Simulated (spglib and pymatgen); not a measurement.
KWCl$_{6}$: monoclinic, a = 11.6580 Å, b = 6.3213 Å, c = 11.8829 Å, α = 90.00°, β = 101.34°, γ = 90.00°.

Task: Give the spacings of the planes (0 -1 1) and (3 -1 0) and the angle between them.

Result: d(0 -1 1) = 5.556 Å, d(3 -1 0) = 3.263 Å, angle between normals 57.7°; both lie in the zone [133].

Task: Compute d for (-1 1 2) and (221) and their interplanar angle.

Result: d(-1 1 2) = 4.217 Å, d(221) = 2.635 Å, angle between normals 53.2°; both lie in the zone [-3 5 -4].

Task: Give the spacings of the planes (313) and (-1 2 0) and the angle between them.

Result: d(313) = 2.314 Å, d(-1 2 0) = 3.046 Å, angle between normals 80.8°; both lie in the zone [-6 -3 7].

The structure is the DFT-relaxed one (GGA, GGA+U or r2SCAN) of Materials Project entry mp-1211264. Analysis: spglib and pymatgen, 0.01 Å.
